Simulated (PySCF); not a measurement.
B(H)(F)(vinyl) (C2H4BF), SMILES FBC=C.

Coordinates come from a B3LYP-D3(BJ)/def2-SVP optimisation. Other conformers were not sampled.

All values below come from PySCF with TDDFT-PBE0/def2-SVPD.

Vertical excitations.  State labels are in the subgroup Cs.

```
state  symmetry  energy (eV)  λ (nm)      f                            main pairs
-----  --------  -----------  ------  -----  ------------------------------------
S1           A"         5.47     227  0.001                      HOMO−1→LUMO 99 %
S2           A'         6.42     193  0.324                        HOMO→LUMO 96 %
S3           A"         7.39     168  0.002                      HOMO−2→LUMO 95 %
S4           A"         8.12     153  0.001                      HOMO−3→LUMO 85 %
S5           A"         8.24     150  0.074    HOMO→LUMO+1 72 %, HOMO→LUMO+3 15 %
S6           A"         8.40     148  0.005                    HOMO−1→LUMO+2 95 %
S7           A"         8.64     144  0.005    HOMO→LUMO+3 81 %, HOMO→LUMO+1 17 %
S8           A'         8.79     141  0.025  HOMO−1→LUMO+1 60 %, HOMO→LUMO+2 34 %
S9           A'         8.85     140  0.081  HOMO→LUMO+2 60 %, HOMO−1→LUMO+1 34 %
S10          A"         8.86     140  0.001                      HOMO→LUMO+4 96 %
T1           A'         3.77     329      0                        HOMO→LUMO 94 %
T2           A"         4.96     250      0                      HOMO−1→LUMO 98 %
T3           A"         6.69     185      0                      HOMO−2→LUMO 87 %
T4           A'         7.35     169      0                      HOMO→LUMO+2 93 %
```
Triplets are in the Tamm–Dancoff approximation, which puts them higher than full response would, so one can lie above its singlet here.
